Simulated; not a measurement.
# Photoemission of the MXene Zr3N2, part 3 of 4

What would XPS and angle-resolved spectra of the MXene Zr3N2 look like?

DFT, PBEsol, plane-wave PAW, default files, scalar-relativistic (the session's first sound run).

So far: Starting point; Relaxation; Bands by layer.

## 3. Bands by layer (continued)

Regions along c: top from 11.4 to 16.3 Å, middle from 9.3 to 10.5 Å. The top region's edge passes close to a layer, so the weights are only a guide.

States with weight above 0.08 nearest the zero at K of the zone, within the window kept, -7.0 to 2.0 eV (levels that the program groups as degenerate share a row):

```
E (eV)  weight, total  weight, top  weight, middle
 -6.04           1.00         0.20            0.05
 -5.50           2.00         0.26            0.27
 -4.75           2.00         0.46            0.49
 -4.73           1.00         0.23            0.04
 -0.26           1.00         0.46            0.03
 -0.08           1.00         0.49            0.00
  0.04           2.00         0.91            0.10
  1.87           2.00         0.46            0.53
```

States with weight above 0.08 nearest the zero at Γ of the zone, within the window kept, -7.0 to 2.0 eV (levels that the program groups as degenerate share a row):

| E (eV) | weight, total | weight, top | weight, middle |
| --- | --- | --- | --- |
| -5.06 | 2.00 | 0.28 | 0.38 |
| -4.99 | 1.00 | 0.32 | 0.08 |
| -3.58 | 2.00 | 0.45 | 0.05 |
| -1.48 | 1.00 | 0.40 | 0.12 |
| -0.77 | 1.00 | 0.47 | 0.01 |
| -0.26 | 1.00 | 0.37 | 0.10 |
| 0.39 | 2.00 | 0.47 | 0.73 |
| 0.61 | 1.00 | 0.35 | 0.09 |
| 1.78 | 2.00 | 0.90 | 0.01 |
| 2.01 | 1.00 | 0.27 | 0.12 |

States with weight above 0.08 nearest the zero at M of the zone, within the window kept, -7.0 to 2.0 eV (levels that the program groups as degenerate share a row):

```
E (eV)  weight, total  weight, top  weight, middle
 -5.45           1.00         0.24            0.21
 -5.14           1.00         0.22            0.07
 -5.10           1.00         0.14            0.11
 -4.42           1.00         0.27            0.17
 -3.75           1.00         0.19            0.05
 -2.87           1.00         0.27            0.24
 -0.50           1.00         0.38            0.03
  0.48           1.00         0.49            0.01
  0.56           1.00         0.48            0.01
  1.72           1.00         0.29            0.16
```

The largest force component on a free atom is 0.000 eV/Å, so the atoms are at rest for these settings too. At the Fermi level the DOS is 5.62 states/eV a cell, and on the broadened curves Zr 4d holds 79 % of the total there.

## 4. With spin–orbit coupling

This step: DFT, PBEsol, plane-wave PAW, default files, with spin-orbit coupling.

Spin–orbit coupling splits and shifts levels of heavy atoms, so the bands are solved again with spinors.

Input file input.yaml:

```yaml
crystal:
  lattice:
    - [3.1606429408, 0.0, 0.0]
    - [-1.5803214704, 2.737197079, 0.0]
    - [0.0, 0.0, 19.8]
  atoms:
    - { symbol: Zr, position: [0.3333333333, 0.6666666667, 0.6332563419] }
    - { symbol: "N", position: [0.0, 0.0, 0.566414478] }
    - { symbol: Zr, position: [0.6666666667, 0.3333333333, 0.5] }
    - { symbol: "N", position: [0.3333333333, 0.6666666667, 0.433585522] }
    - { symbol: Zr, position: [0.0, 0.0, 0.3667436581] }
kpoints:
  mp_grid: { grid: [12, 12, 1] }
  band_path:
    path:
      - [0.3333333333333, 0.3333333333333, 0.0]
      - [0.0, 0.0, 0.0]
      - [0.5, 0.0, 0.0]
      - [0.3333333333333, 0.3333333333333, 0.0]
    npoints: 20
scf:
  occupations: { method: fermi_dirac, width: 0.05 }
  n_extra_bands: 16
hamiltonian:
  xc: pbesol
  pseudopotentials: { kind: paw_fr }
output:
  forces: true
  write_potential: true
  volumetric_format: []
  fatbands: true
magnetization:
  noncollinear: true
  spin_orbit: true
```

On the command line:

```console
$ dft run input.yaml --threads 4 --pin off --max-ram 6144MiB --backend cpu --events-out ev --progress --plain --runs-dir out
```

Numbers of over 12 decimals in the logs are rounded to 6 here.

The program printed:

```text
[...]
non-collinear run that drives no moment, with spin-orbit: no starting moment large enough to seed its density (crystal.atoms[].spin), no starting occupations that ask for one, no magnetisation constraint and no magnetic field, so the semilocal B_xc is pinned to zero
Crystal: 5 atoms, lattice volume = 171.296 Å³
Basis set: ecut = 420 eV, 3307 PW (Γ), exchange–correlation on 48×48×270 points (8 copies of the dense FFT grid, shifted against one another)
Bands: 62, of which v1, the nominal top of the filled ones, is band 46 counted from 1 (45 counted from 0)
Symmetry: 12 space group operations + 12 with time reversal
[...]
k-points: 19 of 144
Projection manifold: j_resolved (fully-relativistic pseudo-atomic orbitals)
[...]
SCF iter   1: F=—  HF=-13157.082662 eV  |F-HF|=—  |Δ(HF+E_count)|=         —  Δρ=8.48e-2  dr2=4.16e1  dr2_m=0.00e0 (ungated)  ethr=3.10e-3  |M|=0.00e0 ∫|m|=0.00e0 μB  |m|>n=0.0e0 m-floor=0.0e0 τ_xc=0.0e0  β_m=1.00  ⟨swp⟩=8.9  Hψ=3365  notcnv=0  defer=24
[...]
spin=Noncollinear: LDOS preconditioning applied to the charge; magnetization (m_x, m_y, m_z) channels mix plain (no charge-response kernel on spin).
SCF iter   2: F=—  HF=-13152.501785 eV  |F-HF|=—  |Δ(HF+E_count)|=    4.58e0  Δρ=6.94e-2  dr2=1.04e1  dr2_m=0.00e0 (ungated)  ethr=3.10e-3  |M|=0.00e0 ∫|m|=0.00e0 μB  |m|>n=0.0e0 m-floor=0.0e0 τ_xc=0.0e0  β_m=0.82  ⟨swp⟩=5.2  Hψ=1640  notcnv=0  defer=88
[...]
SCF iter  10: F=-13150.842402 eV  HF=-13150.842402 eV  |F-HF|=6.43e-8  |Δ(HF+E_count)|=   7.16e-8  Δρ=4.87e-6  dr2=3.17e-8  dr2_m=0.00e0 (ungated)  ethr=2.17e-10  |M|=0.00e0 ∫|m|=0.00e0 μB  |m|>n=0.0e0 m-floor=0.0e0 τ_xc=0.0e0  ⟨swp⟩=22.6  Hψ=6094  notcnv=0
SCF 1 converged in 10 iterations: F = -13150.842402 eV  dr2 = 3.17e-8
[...]
SCF converged after 10 iterations
Magnetization: |M| = 0.0000 μB,  M = (+0.0000, +0.0000, +0.0000) μB
Absolute magnetization: 0.0000 μB (∫|m|)
  site 0: m = (+0.0000, +0.0000, +0.0000) μB, |m| = 0.0000 μB  (R = 0.93 Å)
  site 1: m = (+0.0000, +0.0000, +0.0000) μB, |m| = 0.0000 μB  (R = 0.93 Å)
  site 2: m = (+0.0000, +0.0000, +0.0000) μB, |m| = 0.0000 μB  (R = 0.93 Å)
  site 3: m = (+0.0000, +0.0000, +0.0000) μB, |m| = 0.0000 μB  (R = 0.93 Å)
  site 4: m = (+0.0000, +0.0000, +0.0000) μB, |m| = 0.0000 μB  (R = 0.93 Å)
Free energy (F): -13150.842402 eV
[...]
Internal energy: -13150.794520 eV  (E = F + TS)
E sigma→0 (E₀):  -13150.818461 eV
Entropy (-TS):   -0.047881 eV (-9.576 meV/atom)
Fermi energy:    4.221565 eV
[...]
--- Forces (eV/Å), atoms counted from 1 ---
  atom   1  Zr    -0.00000000     0.00000000    -0.00391000
  atom   2  N      0.00000000    -0.00000000     0.00353179
  atom   3  Zr     0.00000000    -0.00000000     0.00000000
  atom   4  N     -0.00000000     0.00000000    -0.00353179
  atom   5  Zr     0.00000000    -0.00000000     0.00391000
  max |Σ_I F_I| component: 9.25e-18 eV/Å
--- Band table (eV; the first three rows and the last of 19) ---
  k-point 0: bands = [... 42 lower, 3.4579, 3.4579, 3.9601, 3.9601, 4.5727, 4.5727, 4.6443, 4.6443, ... 12 higher]
  k-point 1: bands = [... 42 lower, 3.3820, 3.3820, 3.9714, 3.9714, 4.1490, 4.1490, 4.7789, 4.7789, ... 12 higher]
  k-point 2: bands = [... 42 lower, 3.2868, 3.2868, 3.5604, 3.5604, 4.4914, 4.4914, 4.7834, 4.7834, ... 12 higher]
  k-point 18: bands = [... 42 lower, 4.1402, 4.1402, 4.2378, 4.2378, 4.2900, 4.2900, 6.0752, 6.0752, ... 12 higher]
```

Elapsed: 83 s, on 4 threads of Arm Neoverse V1, shared host; peak memory 1.2 GiB.

This step gave:

* free energy: -13150.8424 eV
* energy at zero smearing: -13150.8185 eV
* smearing term TS: 0.04788 eV
* work function, upper face: 4.510 eV
* work function, lower face: 4.510 eV

The electronic bands at the labelled points (eV, zero at the Fermi level; # counts the bands kept):

| point | #5 | #6 | #7 | #8 | #9 | #10 | #11 | #12 |
| --- | --- | --- | --- | --- | --- | --- | --- | --- |
| K | -0.27 | -0.27 | -0.08 | -0.08 | 0.02 | 0.02 | 0.07 | 0.07 |
| halfway | -1.30 | -1.30 | -0.81 | -0.81 | -0.60 | -0.60 | -0.10 | -0.10 |
| Γ | -1.48 | -1.48 | -0.76 | -0.76 | -0.26 | -0.26 | 0.35 | 0.35 |
| halfway | -1.84 | -1.84 | -0.68 | -0.68 | -0.57 | -0.57 | 0.01 | 0.01 |
| M | -2.87 | -2.87 | -0.50 | -0.50 | 0.47 | 0.47 | 0.56 | 0.56 |
| halfway | -1.73 | -1.73 | -0.36 | -0.36 | 0.33 | 0.33 | 0.35 | 0.35 |
| K | -0.27 | -0.27 | -0.08 | -0.08 | 0.02 | 0.02 | 0.07 | 0.07 |

Side by side:

```csv
quantity,this run,base run,difference
"work function, upper face (eV)",4.5095,4.5089,6.0e-4
"work function, lower face (eV)",4.5095,4.5089,6.0e-4
```

Of the bands kept, 4 cross the Fermi level on this path (spinor bands, one electron each).

## 5. Core holes

This step: DFT, PBEsol, plane-wave PAW, default files, scalar-relativistic.

System of this step: Zr3N2. The cell holds 20 atoms: 12 Zr and 8 N. Its edges and angles: a = 6.321 Å, b = 6.321 Å, c = 19.800 Å, α = 90.0°, β = 90.0°, γ = 120.0°. It derives from Zr3N2. How the cell was made: MXene sheet; termination: bare; lattice typed at the start. Regions: L1, 4 atoms (4 Zr); L2, 4 atoms (4 N); L3, 4 atoms (4 Zr); in, 4 atoms (4 N); rest, 4 atoms (4 Zr). Vacuum lies along c.

Core levels are what XPS measures. Each chosen atom gets a core hole in a self-consistent pass of its own, in a cell repeated 2×2×1 to part the hole from its images.

Input file input.yaml:

```yaml
crystal:
  lattice:
    - [6.3212858815, 0.0, 0.0]
    - [-3.1606429408, 5.474394158, 0.0]
    - [0.0, 0.0, 19.8]
  atoms:
    - { symbol: Zr, position: [0.1666666667, 0.3333333333, 0.6332563419] }
    - { symbol: Zr, position: [0.1666666667, 0.8333333333, 0.6332563419] }
    - { symbol: Zr, position: [0.6666666667, 0.3333333333, 0.6332563419] }
    - { symbol: Zr, position: [0.6666666667, 0.8333333333, 0.6332563419] }
    - { symbol: "N", position: [0.0, 0.0, 0.566414478] }
    - { symbol: "N", position: [0.0, 0.5, 0.566414478] }
    - { symbol: "N", position: [0.5, 0.0, 0.566414478] }
    - { symbol: "N", position: [0.5, 0.5, 0.566414478] }
    - { symbol: Zr, position: [0.3333333333, 0.1666666667, 0.5] }
    - { symbol: Zr, position: [0.3333333333, 0.6666666667, 0.5] }
    - { symbol: Zr, position: [0.8333333333, 0.1666666667, 0.5] }
    - { symbol: Zr, position: [0.8333333333, 0.6666666667, 0.5] }
    - { symbol: "N", position: [0.1666666667, 0.3333333333, 0.433585522] }
    - { symbol: "N", position: [0.1666666667, 0.8333333333, 0.433585522] }
    - { symbol: "N", position: [0.6666666667, 0.3333333333, 0.433585522] }
    - { symbol: "N", position: [0.6666666667, 0.8333333333, 0.433585522] }
    - { symbol: Zr, position: [0.0, 0.0, 0.3667436581] }
    - { symbol: Zr, position: [0.0, 0.5, 0.3667436581] }
    - { symbol: Zr, position: [0.5, 0.0, 0.3667436581] }
    - { symbol: Zr, position: [0.5, 0.5, 0.3667436581] }
kpoints:
  mp_grid: { grid: [6, 6, 1] }
scf:
  occupations: { method: fermi_dirac, width: 0.05 }
  n_extra_bands: 8
hamiltonian:
  xc: pbesol
  pseudopotentials: { kind: paw }
output:
  forces: true
  write_potential: true
  volumetric_format: []
  core_levels:
    shells: { "N": "1s", Zr: "3d" }
    counted_from: fermi_level
    add_spin: always
```

The program printed:

```text
scf.n_extra_bands = 8 over 92 filled bands (N_el = 184.0): the run solves 100 bands
Engine: dft, aarch64-unknown-linux-gnu
Pseudopotentials: kind: paw
Pseudopotential: Zr, paw, valence charge 12, recommended cutoff 420 eV (normal), Zr.paw
Pseudopotential: N, paw, valence charge 5, recommended cutoff 420 eV (normal), N.paw
Functional definition: PBEsol
  exchange = pbesol_x
  correlation = pbesol_c
Crystal: 20 atoms, lattice volume = 685.183 Å³
Basis set: ecut = 420 eV, 13411 PW (Γ), exchange–correlation on 90×90×270 points (8 copies of the dense FFT grid, shifted against one another)
Bands: 100, of which v1, the nominal top of the filled ones, is band 92 counted from 1 (91 counted from 0)
Symmetry: 48 space group operations
Space group: P-3m1 (ITA 164), of the structure as read, at distance tolerance 8.8e-5 Å
k-points: 7 of 36
Non-local potential: Zr, projectors of the file, l = 0: 3, l = 1: 2, l = 2: 2, l = 3: 2
Non-local potential: N, projectors of the file, l = 0: 2, l = 1: 2, l = 2: 1
PAW form: soft (Blöchl's): semilocal exchange-correlation on the pseudo side does not see the compensation charge
PAW frozen core: Zr, regenerated for the run's functional, and the local potential with it (the file was generated under x = pbe(κ = 0.804, μ = 0.219515), c = pbe(β = 0.066725))
PAW frozen core: N, regenerated for the run's functional, and the local potential with it (the file was generated under x = pbe(κ = 0.804, μ = 0.219515), c = pbe(β = 0.066725))
PAW one-centre angular grid: Zr, 590 points (default); XC on 64 Gauss nodes
PAW one-centre angular grid: N, 110 points (default); XC on 64 Gauss nodes
Initial density: superposition of atomic densities (neutral atoms: chi_scale 0, normalization atom), corrected by the library's trained network
Initial wavefunctions: pseudopotential atomic-orbital guess
Functional: x = pbesol(κ = 0.804, μ = 0.123457), c = pbesol(β = 0.046)
SCF iter   1: F=—  HF=-52593.520114 eV  |F-HF|=—  |Δ(HF+E_count)|=         —  Δρ=5.60e-3  dr2=2.09e0  ethr=1.77e-3  ⟨swp⟩=7.6  Hψ=3289  notcnv=0
preconditioner: auto → LDOS  [metal: Δε(μ)=0.028 eV  Ē_g=6.472 eV  σ=0.050 eV  W_gap=0.14  n_scr=108 (ndim 8)  ℏωp=13.3 eV  f_vac=0.514  D(μ)=21.21/eV (n_scr^D=164)  β→1.0]
SCF iter   2: F=—  HF=-52593.323085 eV  |F-HF|=—  |Δ(HF+E_count)|=   1.97e-1  Δρ=2.84e-3  dr2=7.13e-2  ethr=1.14e-3  ⟨swp⟩=3.0  Hψ=1008  notcnv=0
SCF iter   3: F=—  HF=-52593.321838 eV  |F-HF|=—  |Δ(HF+E_count)|=   1.25e-3  Δρ=1.05e-3  dr2=1.65e-2  ethr=3.87e-5  ⟨swp⟩=3.0  Hψ=1317  notcnv=0
SCF iter   4: F=—  HF=-52593.320297 eV  |F-HF|=—  |Δ(HF+E_count)|=   1.54e-3  Δρ=2.96e-4  dr2=9.38e-4  ethr=8.94e-6  ⟨swp⟩=2.9  Hψ=1248  notcnv=0
[...]
--- Per-component energies (eV) ---
  E_band       = -2845.250779
  E_kinetic    = 5074.199415
  E_local      = -127282.185915  (includes V_loc(G=0)·N_el)
  E_nonlocal   = 1332.354528
  E_hartree    = 61033.910646
  E_xc         = -2416.014808
  E_vxc        = -2911.484870  (∫ρ·V_xc dr)
  E_paw        = -35776.480342  (= ΣΔE_a)
  E_vpaw       = -1125.899718  (= ΣTr[D̂ρ^β])
  E_aug_tail   = 0.001003  (compensation charges beyond the density's cutoff)
  E_ewald      = 45438.873750
  E_core_change = 2.213436  (= ΣΔE_core)
  E_smearing   = -0.191939  (= −TS)
  E_closure    = -0.000000  (closes the sum)
  Σ components = -52593.320227   (vs F -52593.320227, Δ=0.00e0)
--- Forces (eV/Å), atoms counted from 1 ---
  atom   1  Zr     0.00000000    -0.00000000    -0.00039965
  atom   2  Zr     0.00000000    -0.00000000    -0.00039965
  atom   3  Zr     0.00000000     0.00000000    -0.00039965
  atom   4  Zr     0.00000000    -0.00000000    -0.00039965
  atom   5  N     -0.00000000    -0.00000000     0.00006819
  atom   6  N     -0.00000000    -0.00000000     0.00006819
  atom   7  N     -0.00000000    -0.00000000     0.00006819
  atom   8  N     -0.00000000    -0.00000000     0.00006819
[...]
atom  17  Zr    -0.00000000     0.00000000     0.00039965
  atom  18  Zr    -0.00000000    -0.00000000     0.00039965
  atom  19  Zr    -0.00000000     0.00000000     0.00039965
  atom  20  Zr    -0.00000000     0.00000000     0.00039965
  max |Σ_I F_I| component: 1.27e-17 eV/Å
--- Band table (eV; the first three rows and the last of 7) ---
  k-point 0: bands = [... 88 lower, 3.9606, 4.6088, 4.6088, 4.6995, 4.6995, 4.6995, 4.7842, 4.7842, ... 4 higher]
  k-point 1: bands = [... 88 lower, 3.9729, 4.1490, 4.5171, 4.5346, 4.6089, 4.6089, 4.6487, 4.6487, ... 4 higher]
  k-point 2: bands = [... 88 lower, 3.8802, 4.0534, 4.0951, 4.3079, 4.3079, 4.4309, 4.4309, 4.4915, ... 4 higher]
  k-point 6: bands = [... 88 lower, 3.6237, 3.9612, 4.1236, 4.1236, 4.1236, 4.1440, 4.2614, 4.2614, ... 4 higher]
--- Core levels from the Fermi level (as output.core_levels.counted_from types it; a hole's nearest image at 6.3 Å) ---
  the holes have spin, as output.core_levels.add_spin types it
  atom         alike  shell      binding/eV   shift/eV difference/eV images/eV   SCF
  Zr 0             8     3d               –          –             –         –     –
  N 4              8     1s         394.804     +0.000       394.804         –    42
  Zr 8             4     3d               –          –             –         –     –
  the dataset of Zr with a 3d hole: scattering error 0.000 eV; free atom: scalar-relativistic, large and small components
  the two lines of Zr's 3d: 3d3/2 +1.430 eV and 3d5/2 -0.953 eV off its levels, 2 : 3 in strength
  the dataset of N with a 1s hole: scattering error 0.002 eV (0.002 eV in the local channel); free atom: scalar-relativistic, large and small components
  N 4 1s: stability_check_not_made
Error: core levels: 2 of 3 not solved. The first is Zr 0 3d: with spin the cell has a total moment of 4.3 μ_B and an absolute one of 4.6, more than its hole brings. Fix: type output.core_levels.add_spin: false, or, for a magnet, magnetization.spin_polarized: true with starting moments (under spin–orbit coupling also replace kind: paw_fr by paw and drop noncollinear and spin_orbit), leaving out what is refused with magnetization.spin_polarized
[key lines of the parts left out:]
SCF converged after 9 iterations
Free energy (F): -52593.320227 eV
Fermi energy:    4.222245 eV
```

The job ended after 18 min (4 threads; peak memory 3 GiB).

The run ended with an error after its SCF loop had closed; no result of it is taken.

The program's message: “Error: core levels: 2 of 3 not solved. The first is Zr 0 3d: with spin the cell has a total moment of 4.3 μ_B and an absolute one of 4.6, more than its hole brings. Fix: type output.core_levels.add_sp …”

(Part 3 of 4 ends here.)

[Logs are printed without paths, hosts, clocks, repeated set-up lines and the standing remarks that a program may print on its own settings, such as how far it seeks lower states.]

[Hosts, paths, dates, database ids (printed as entryN), source tags and the programs' standing remarks are cut or masked in the printed files.]

[Maps of the electrostatic potential energy from the program leave out the sawtooth potential of an applied field or a dipole correction, so their vacuum need not be flat; work functions include it.]
